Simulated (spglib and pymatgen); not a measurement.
Space group C2/m (No. 12); a = 19.074 Å, b = 5.042 Å, c = 8.852 Å, α = 90.00°, β = 112.85°, γ = 90.00°

| atom | site | symmetry | x | y | z |
|---|---|---|---|---|---|
| Mg | 4i | m | 0.2809 | 0.0000 | 0.6264 |
| Mg | 4i | m | 0.0335 | 0.5000 | 0.2021 |
| Zn | 2d | 2/m | 0.0000 | 0.5000 | 0.5000 |
| Zn | 4i | m | 0.0353 | 0.0000 | 0.7046 |
| Zn | 4i | m | 0.2892 | 0.5000 | 0.1255 |
| Zn | 4i | m | 0.1231 | 0.0000 | 0.2881 |
| Zn | 8j | 1 | 0.1304 | 0.2534 | 0.0382 |
| Zn | 8j | 1 | 0.1280 | 0.2471 | 0.5403 |
| Zn | 4i | m | 0.2532 | 0.0000 | 0.2355 |
| Zn | 2a | 2/m | 0.0000 | 0.0000 | 0.0000 |
| Zn | 4i | m | 0.3880 | 0.0000 | 0.2210 |

### Question
Do the factor-group analysis of the Γ-point phonons.

### Answer
Point group 2/m, 24 atoms in the primitive cell, 72 modes. Γ = 20Ag + 13Bg + 15Au + 24Bu. Acoustic: Au + 2Bu. IR active: 14Au + 22Bu. Raman active: 20Ag + 13Bg. Silent: none. (Labels as in phonopy's character tables, standard setting.)

### Question
State what symmetry allows for the dielectric, piezoelectric and elastic tensors.

### Answer
- Point group: 2/m
- Centre of inversion: yes
- Chiral (Sohncke) group: no
- Spontaneous polarisation: forbidden
- Dielectric tensor: 4 independent; non-zero ε11, ε22, ε33, ε13
- Piezoelectric tensor: all zero
- Elastic tensor: 13 independent; non-zero C11, C12, C13, C15, C22, C23, C25, C33, C35, C44, C46, C55, C66

(Cartesian frame: b along y, a along x; Voigt indices.)

Coordinates from mp-580931 of the Materials Project (computed, not measured). By spglib and pymatgen, symprec 0.01 Å.
